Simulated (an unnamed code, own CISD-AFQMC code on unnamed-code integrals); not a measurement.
C2H2O, SMILES `C=C=O` (charge 0, multiplicity 1).

Cartesian coordinates (Å):
```xyz
5

C     -0.5241     0.0050     0.0876
C      0.7414    -0.0071     0.4196
O      1.8628    -0.0178     0.7138
H     -1.0189    -0.9204    -0.1626
H     -1.0613     0.9403     0.0672
```
Charge 0, spin multiplicity 1.

Frozen-core correlation energies in cc-pVTZ at a geometry from B3LYP-D3(BJ)/def2-TZVP, on an HF energy of -151.78469 Ha (<S^2> = 0.00). Wave-function levels are from the unnamed code, the walk from an own CISD-AFQMC code on the unnamed code integrals (time step 0.005/Ha, trial state from CCSD amplitudes, largest double 0.08).

| level | correlation energy (mHa) |
|---|---|
| MP2 | -538.8 |
| CCSD | -547.2 |
| CCSD(T) | -573.4 |

What correlation energy does phaseless AFQMC give, and where does it lie among these levels?

-574.6 ± 0.4 mHa (one standard error). AFQMC minus each level: MP2 -35.8 mHa, CCSD -27.4 mHa, CCSD(T) -1.2 mHa.
